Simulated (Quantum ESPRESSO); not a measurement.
Field gradients of KNa3H4 from the PAW reconstruction of the field gradient on a scalar-relativistic PBE ground state (a modified build of Quantum ESPRESSO, JTH datasets), 30 Ha, k-mesh 5×5×5 through Γ:

```
KNa3H4
1.0
    5.06745     0.00000     0.00000
    0.00000     5.06745     0.00000
    0.00000     0.00000     5.22101
K Na H
1 3 4
Cartesian
  2.53373   2.53373   2.61051
  0.00000   0.00000   2.61051
  2.53373   0.00000   0.00000
  0.00000   2.53373   0.00000
  0.00000   0.00000   0.00000
  2.53373   2.53373   0.00000
  0.00000   2.53373   2.61051
  2.53373   0.00000   2.61051
```
The cell was made here from a computed Materials Project entry: strained by +2 % along the cube axis and by -1 % across it, atoms relaxed (PBE without dispersion, pw.x of Quantum ESPRESSO, symmetry kept). The parent is KNa3H4 in Pm-3m; whether this form has been observed was not checked. Stability against distortions was not tested.

Vzz is the sum of three terms, each taken along its main axis: the smooth valence density, the ions (nucleus and frozen core) with the augmentation charges of all other spheres, and the all-electron minus smooth density in the atom's own sphere. The split hangs on the datasets.  Cores are frozen. Against all-electron runs on small test molecules, this scheme's |Vzz| missed by +10 % on K. Na had no test against all-electron runs.

| site | smooth valence density | ions and other spheres | own sphere | Vzz (a.u.) |
|---|---|---|---|---|
| K (atom 1) | 0.011 | -0.005 | … | … |
| Na1 (atom 2) | 0.038 | -0.037 | … | … |
| Na2 (atoms 3, 4) | -0.011 | 0.013 | … | … |

Question: Some entries are withheld; supply them.

Answer: 
- K (atom 1), own sphere: 0.076
- K (atom 1), Vzz (a.u.): 0.081
- Na1 (atom 2), own sphere: 0.021
- Na1 (atom 2), Vzz (a.u.): 0.023
- Na2 (atoms 3, 4), own sphere: 0.021
- Na2 (atoms 3, 4), Vzz (a.u.): 0.023
